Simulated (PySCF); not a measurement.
Gas-phase reaction: 2 SnH2 + Cl2 ⇌ 2 SnHCl + 2 H

Method: PySCF energies plus ideal-gas RRHO corrections (1 bar). † marks an energy on the PBE0/def2-TZVP geometry and frequencies. MP2 freezes the core. Open shells (unrestricted): H (multiplicity 2); the rest are closed-shell singlets. Sn: scalar-relativistic def2 core potential, no spin-orbit coupling. SnH2, SnHCl: computed as isolated molecules; such fragments, hydroxides, amides, oligomers or adducts are transient or little studied in the gas. MP2 isn't extrapolated to the basis-set limit.

ωB97X-V/def2-TZVP† gives ΔH°(298 K) = -3 kJ.

Task: What do MP2/def2-SVP†, LDA/def2-TZVP†, PBE/def2-TZVP† give?

Result: MP2/def2-SVP†: -56 kJ; LDA/def2-TZVP†: 31 kJ; PBE/def2-TZVP†: -10 kJ. For scale, ΔH°(298 K) is -3 kJ at this level, 3 kJ at ωB97M-V/def2-TZVP†, and runs from -108 to 136 kJ over the 18 levels computed.
